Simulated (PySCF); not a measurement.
Precursor series Nb OH-NH2. Gas-phase values, no solvent. One relaxed conformer stands for each flexible species; it need not be the lowest.

These are B3LYP-D3(BJ)/def2-TZVP // PBE-D3(BJ)/def2-SVP in PySCF values and carry that method's errors. All candidates: neutral, multiplicity 1. B3LYP has the VWN-RPA correlation part, as in Gaussian. 

```yaml
HOMO–LUMO gap: 6.35 eV
HOMO: -8.34 eV
LUMO: -1.99 eV
```

Identify which member has these values.
A. [Nb(OH)3(NH2)2]
B. [Nb(OH)5]
C. [Nb(OH)(NH2)4]
D. [Nb(OH)4(NH2)]

B, [Nb(OH)5]. The others give [Nb(OH)3(NH2)2]: 5.00 eV, -6.61 eV, -1.62 eV; [Nb(OH)(NH2)4]: 5.49 eV, -6.62 eV, -1.12 eV; [Nb(OH)4(NH2)]: 5.37 eV, -7.18 eV, -1.81 eV
